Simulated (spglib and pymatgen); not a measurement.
```cif
data_Br8Mn2Rb4
_chemical_formula_sum 'Rb4 Mn2 Br8'
_space_group_name_H-M_alt 'I4/mmm'
_space_group_IT_number 139
_space_group_name_Hall '-I 4 2'
_cell_length_a 5.34057
_cell_length_b 5.34057
_cell_length_c 17.02761
_cell_angle_alpha 90.000
_cell_angle_beta 90.000
_cell_angle_gamma 90.000
loop_
_atom_site_label
_atom_site_type_symbol
_atom_site_symmetry_multiplicity
_atom_site_Wyckoff_symbol
_atom_site_fract_x
_atom_site_fract_y
_atom_site_fract_z
_atom_site_occupancy
Rb1 Rb 4 e 0.00000 0.00000 0.35996 1
Mn1 Mn 2 a 0.00000 0.00000 0.00000 1
Br1 Br 4 e 0.00000 0.00000 0.15766 1
Br2 Br 4 c 0.00000 0.50000 0.00000 1
```

### Question
How many optical modes are there at Γ, of which symmetry, and which show in IR and Raman spectra?

### Answer
Point group 4/mmm, 7 atoms in the primitive cell, 21 modes. Γ = 2A1g + 2Eg + 4A2u + B2u + 5Eu. Acoustic: A2u + Eu. IR active: 3A2u + 4Eu. Raman active: 2A1g + 2Eg. Silent: B2u. (Labels as in phonopy's character tables, standard setting.)

Structure: Materials Project mp-27263, relaxed with DFT. By spglib and pymatgen, symprec 0.01 Å.
